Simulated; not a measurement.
The slab is Si(111) 1x1 surface, 6 top atoms, 3 bilayers, bottom bilayer H-capped and fixed, every top atom capped by Cl; cell 11.5 x 6.6 Å; one Cl removed; about 9 Å thick over its heavy atoms, 18 atoms held. These are PBE-D3(BJ) (plane waves to 420 eV, PAW) values and carry that method's errors. Sampling: 1x2x1 k points. The slab states are spin-polarised. Results hold for this slab, coverage and mesh. Electronic energies at 0 K: ends relaxed, saddle points by climbing-image NEB or a search from the band's top, no zero-point energy. The saddle order is not shown. The relaxed ends are local minima reached from one prepared geometry each.

Step: Cl moves into the neighbouring vacancy of the Cl layer (to a Si site 3.8 Å from the first). Bonds to break: Si(1)-Cl(15). Bonds to form or keep: Cl(15)-Si(17).

Relaxed start, atoms near the reaction:

```csv
atom,x (Å),y (Å),z (Å)
Si(0),0.000,0.022,9.515
Si(1),1.923,3.342,9.511
Si(2),1.917,1.123,8.749
Si(3),0.000,4.444,8.755
Si(4),1.916,1.121,6.401
Si(5),0.000,4.441,6.404
Cl(14),-0.001,0.032,11.588
Cl(15),1.966,3.350,11.586
Si(16),3.838,0.022,9.505
Si(17),5.751,3.340,9.471
Si(18),5.751,1.129,8.743
Si(19),3.840,4.443,8.749
Si(20),5.750,1.119,6.396
Si(21),3.832,4.443,6.400
Cl(30),3.870,0.034,11.581
Si(31),7.663,0.022,9.505
Si(32),9.578,3.342,9.511
Si(34),7.661,4.443,8.749
Si(36),7.669,4.443,6.399
Cl(46),-1.966,3.350,11.585
```

**Question.** Predict the barrier and the reaction energy of this step.

**Answer.** Barrier 1.34 eV forward and 1.34 eV back, reaction energy 0.00 eV. The cell's magnetic moment is 1.0 μB at the start and 1.0 μB at the end.

**Question.** How long are the bonds that change, at the top of the path?

**Answer.** 
```json
[
 {"pair": "Si(1)-Cl(15)", "start (Å)": "2.08", "top (Å)": "2.42", "end (Å)": "4.34"},
 {"pair": "Cl(15)-Si(17)", "start (Å)": "4.34", "top (Å)": "2.44", "end (Å)": "2.08"}
]
```
